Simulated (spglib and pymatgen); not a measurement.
V2PbO6 in C2/m

Space group C2/m (No. 12); a = 15.912 Å, b = 3.662 Å, c = 9.459 Å, α = 90.00°, β = 109.31°, γ = 90.00°

```
atom  site  symmetry       x       y       z
----  ----  --------  ------  ------  ------
V       4i         m  0.4012  0.0000  0.1580
V       4i         m  0.1657  0.0000  0.6368
Pb      4i         m  0.1255  0.0000  0.2235
O       4i         m  0.3350  0.0000  0.3030
O       4i         m  0.1076  0.0000  0.7916
O       4i         m  0.1542  0.5000  0.0231
O       4i         m  0.1001  0.0000  0.4612
O       4i         m  0.0110  0.5000  0.1814
O       4i         m  0.2730  0.0000  0.6425
```

Q: List all atoms of the conventional cell.

A: 36 atoms, in fractional coordinates:

| atom | x | y | z |
|---|---|---|---|
| V | 0.0988 | 0.5000 | 0.8420 |
| V | 0.4012 | 0.0000 | 0.1580 |
| V | 0.5988 | 0.0000 | 0.8420 |
| V | 0.9012 | 0.5000 | 0.1580 |
| V | 0.1657 | 0.0000 | 0.6368 |
| V | 0.3343 | 0.5000 | 0.3632 |
| V | 0.6657 | 0.5000 | 0.6368 |
| V | 0.8343 | 0.0000 | 0.3632 |
| Pb | 0.1255 | 0.0000 | 0.2235 |
| Pb | 0.3745 | 0.5000 | 0.7765 |
| Pb | 0.6255 | 0.5000 | 0.2235 |
| Pb | 0.8745 | 0.0000 | 0.7765 |
| O | 0.1650 | 0.5000 | 0.6970 |
| O | 0.3350 | 0.0000 | 0.3030 |
| O | 0.6650 | 0.0000 | 0.6970 |
| O | 0.8350 | 0.5000 | 0.3030 |
| O | 0.1076 | 0.0000 | 0.7917 |
| O | 0.3924 | 0.5000 | 0.2083 |
| O | 0.6076 | 0.5000 | 0.7917 |
| O | 0.8924 | 0.0000 | 0.2083 |
| O | 0.1542 | 0.5000 | 0.0231 |
| O | 0.3458 | 0.0000 | 0.9769 |
| O | 0.6542 | 0.0000 | 0.0231 |
| O | 0.8458 | 0.5000 | 0.9769 |
| O | 0.1001 | 0.0000 | 0.4612 |
| O | 0.3999 | 0.5000 | 0.5388 |
| O | 0.6001 | 0.5000 | 0.4612 |
| O | 0.8999 | 0.0000 | 0.5388 |
| O | 0.0110 | 0.5000 | 0.1814 |
| O | 0.4890 | 0.0000 | 0.8186 |
| O | 0.5110 | 0.0000 | 0.1814 |
| O | 0.9890 | 0.5000 | 0.8186 |
| O | 0.2270 | 0.5000 | 0.3575 |
| O | 0.2730 | 0.0000 | 0.6425 |
| O | 0.7270 | 0.0000 | 0.3575 |
| O | 0.7730 | 0.5000 | 0.6425 |

Structure: Materials Project mp-21126, relaxed with DFT. By spglib and pymatgen, symprec 0.01 Å.
